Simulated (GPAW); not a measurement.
**Input and output of a self-consistent single point for SbS2 (P1, 6 atoms in the cell) (GPAW)**

Method: PBEsol, GPAW PAW datasets PBEsol (made by gpaw-setup) (plane waves; GPAW).

Input:

```python
from ase import Atoms
from ase.units import GPa
from gpaw import GPAW

atoms = Atoms(['Sb', 'Sb', 'S', 'S', 'S', 'S'],
              cell=[[-3.030715, 3.030715, 5.797595],
                    [3.030715, -3.030715, 5.797595],
                    [3.030715, 3.030715, -5.797595]],
              scaled_positions=[[0.754933, 0.251213, 0.510187],
                                [0.006291, 0.004279, 0.021238],
                                [0.884850, 0.911469, 0.537173],
                                [0.087681, 0.618862, 0.939363],
                                [0.351253, 0.335733, 0.454164],
                                [0.664993, 0.128444, 0.037876]],
              pbc=True)

calc = GPAW(mode={'name': 'pw', 'ecut': 600},
            xc='PBEsol',
            kpts={'size': (3, 3, 4), 'gamma': True},
            occupations={'name': 'methfessel-paxton', 'width': 0.1, 'order': 0},
            nbands=-14,
            convergence={'density': 1e-05, 'energy': 1e-05},
            symmetry={'symmorphic': False, 'tolerance': 0.0005},
            maxiter=120)

atoms.calc = calc

energy = atoms.get_potential_energy()
print('Energy (eV):', round(energy, 6))
forces = atoms.get_forces()
print('Forces (eV/Ang):')
print(forces.round(5))
stress = atoms.get_stress()
print('Stress (GPa, Voigt):', (stress / GPa).round(4))
```

Output (repeated stretches shortened):

```
Input parameters:
  convergence: {density: 1e-05,
                energy: 1e-05}
  kpts: {gamma: True,
         size: (3, 3, 4)}
  maxiter: 120
  mode: {ecut: 600,
         name: pw}
  nbands: -14
  occupations: {name: methfessel-paxton,
                order: 0,
                width: 0.1}
  symmetry: {symmorphic: False,
             tolerance: 0.0005}
  xc: PBEsol

species:
  Sb:
    name: Antimony
    Z: 51.0
    valence: 15
    core: 36
    charge: 0.0
    file: Sb.PBEsol.gz

    # Using partial waves for Sb as LCAO basis

  S:
    name: Sulfur
    Z: 16.0
    valence: 6
    core: 10
    charge: 0.0
    file: S.PBEsol.gz

    # Using partial waves for S as LCAO basis

Reference energy: -395770.364243  # eV

Spin-paired calculation

Convergence criteria:
 Maximum [total energy] change in last 3 cyles: 1e-05 eV / valence electron
 Maximum integral of absolute [dens]ity change: 1e-05 electrons / valence electron
 Maximum integral of absolute [eigenst]ate change: 4e-08 eV^2 / valence electron
 Maximum number of scf [iter]ations: 120

Symmetries present (total): 1
Symmetries with fractional translations: 0
36 k-points: 3 x 3 x 4 Monkhorst-Pack grid + [0.000000,0.000000,1/8]
19 k-points in the irreducible part of the Brillouin zone
       k-points in crystal coordinates                weights
   0:     0.00000000    0.00000000    0.00000000          1/36
   1:     0.00000000    0.00000000    0.25000000          2/36
   2:     0.00000000    0.00000000    0.50000000          1/36
   [... 7 lines left out ...]
          ...
  18:     0.33333333    0.33333333    0.50000000          2/36

Wave functions: Plane wave expansion
  Cutoff energy: 600.000 eV
  Number of coefficients (min, max): 7078, 7127
  Pulay-stress correction: 0.000000 eV/Ang^3 (de/decut=0.000000)

Occupation numbers: Methfessel-Paxton:
  width: 0.1000  # eV
  order: 0

Eigensolver

Densities:
  Coarse grid: 42*42*42 grid
  Fine grid: 84*84*84 grid
  Total Charge: 0.000000

Density mixing:
  Method: separate
  Backend: pulay
  Linear mixing parameter: 0.05
  old densities: 5
  Damping of long wavelength oscillations: 50

Hamiltonian:
  XC and Coulomb potentials evaluated on a 84*84*84 grid
  External potential:
    NoExternalPotential

XC parameters: PBEsol with 2 nearest neighbor stencil

Number of atoms: 6
Number of atomic orbitals: 34
Number of bands in calculation: 41
Number of valence electrons: 54
Bands to converge: occupied

Density initialized from atomic densities
  34 bands from LCAO basis set
  7 bands from random numbers

Atomic positions and initial magnetic moments

Positions:
   0 Sb     0.019600    3.072863    2.875369    ( 0.0000,  0.0000,  0.0000)
   1 Sb     0.058269    0.070464   -0.061849    ( 0.0000,  0.0000,  0.0000)
   2 S      1.708693    1.547344    7.300019    ( 0.0000,  0.0000,  0.0000)
   3 S      4.456800    1.237083   -1.349796    ( 0.0000,  0.0000,  0.0000)
   4 S      1.329405    1.423478    1.349808    ( 0.0000,  0.0000,  0.0000)
   5 S     -1.511336    1.740918    4.380437    ( 0.0000,  0.0000,  0.0000)

Unit cell:
           periodic     x           y           z      points  spacing
  1. axis:    yes   -3.030715    3.030715    5.797595    42     0.1279
  2. axis:    yes    3.030715   -3.030715    5.797595    42     0.1279
  3. axis:    yes    3.030715    3.030715   -5.797595    42     0.1020

  Lengths:   7.209894   7.209894   7.209894
  Angles:  130.285997 130.285997  72.949964

Effective grid spacing dv^(1/3) = 0.1422

     iter     time        total  log10-change:
                         energy   eigst   dens
iter:   1 --:--:--   -27.242389
iter:   2 --:--:--   -27.069368   -0.34  -1.07
iter:   3 --:--:--   -26.096510   -0.94  -1.13
iter:   4 --:--:--   -26.027612   -1.44  -1.41
iter:   5 --:--:--   -25.978519   -2.39  -1.59
iter:   6 --:--:--   -25.962481   -2.84  -1.89
iter:   7 --:--:--   -25.953603   -3.02  -2.16
iter:   8 --:--:--   -25.952855   -3.58  -2.35
iter:   9 --:--:--   -25.948413   -3.58  -2.44
iter:  10 --:--:--   -25.947932   -5.00  -2.80
iter:  11 --:--:--   -25.947919c  -5.78  -3.08
iter:  12 --:--:--   -25.947964c  -5.84  -3.15
iter:  13 --:--:--   -25.947950c  -5.93  -3.26
iter:  14 --:--:--   -25.947941c  -6.49  -3.36
iter:  15 --:--:--   -25.947924c  -6.29  -3.45
iter:  16 --:--:--   -25.947927c  -6.42  -3.61
iter:  17 --:--:--   -25.947915c  -6.71  -3.72
iter:  18 --:--:--   -25.947918c  -6.97  -3.87
iter:  19 --:--:--   -25.947921c  -7.69c -4.00
iter:  20 --:--:--   -25.947924c  -7.17  -4.04
iter:  21 --:--:--   -25.947925c  -7.91c -4.37
iter:  22 --:--:--   -25.947925c  -8.71c -4.48
iter:  23 --:--:--   -25.947924c  -8.15c -4.54
iter:  24 --:--:--   -25.947924c  -9.13c -4.99
iter:  25 --:--:--   -25.947924c  -9.92c -5.03c

Converged after 25 iterations.

Dipole moment: (0.164227, -2.260335, 0.643236) |e|*Ang

Energy contributions relative to reference atoms: (reference = -395770.364243)

Kinetic:        +24.600713
Potential:      -26.027416
External:        +0.000000
XC:             -25.083772
Entropy (-ST):   -0.012168
Local:           +0.568635
SIC:             +0.000000
--------------------------
Free energy:    -25.954008
Extrapolated:   -25.947924

Showing only first 2 kpts
 Kpt  Band  Eigenvalues  Occupancy
  0    25      0.44098    2.00000
  0    26      1.49045    2.00000
  0    27      3.06723    0.00000
  0    28      3.66193    0.00000

  1    25      0.39787    2.00000
  1    26      1.70695    1.99973
  1    27      2.41844    0.00000
  1    28      3.81274    0.00000

Fermi level: 1.96451

No gap
No difference between direct/indirect transitions
Energy (eV): -25.947924

Forces in eV/Ang:
  0 Sb   -0.42029   -0.69202   -0.41102
  1 Sb   -0.43971   -1.04224    0.35721
  2 S     0.15295    0.58210   -0.41632
  3 S     0.62128    0.86412    0.50902
  4 S     0.40766    0.11880   -0.07305
  5 S    -0.32164    0.16882    0.03385

Stress tensor:
    -0.003673    -0.001668    -0.005384
    -0.001668    -0.003596    -0.008987
    -0.005384    -0.008987    -0.002552
Stress (GPa, Voigt): [-0.5885 -0.5762 -0.4089 -1.4398 -0.8627 -0.2672]
```

The run converged in 25 iterations. GPAW prints stress with tension positive.

The starting cell comes from a database of computed structures (which also holds hypothetical and non-ambient phases and stackings), without a prior relaxation at this level. Its atoms were displaced at random from the sites of space group no. 122. Spin-orbit coupling is off. Forces in this geometry exceed 1 eV/Å. The run gives no clean gap (levels at the Fermi energy touch, overlap or are partly filled at this smearing), which alone does not show that the compound is a metal.

Cost on one core of a shared machine: roughly 2 min.
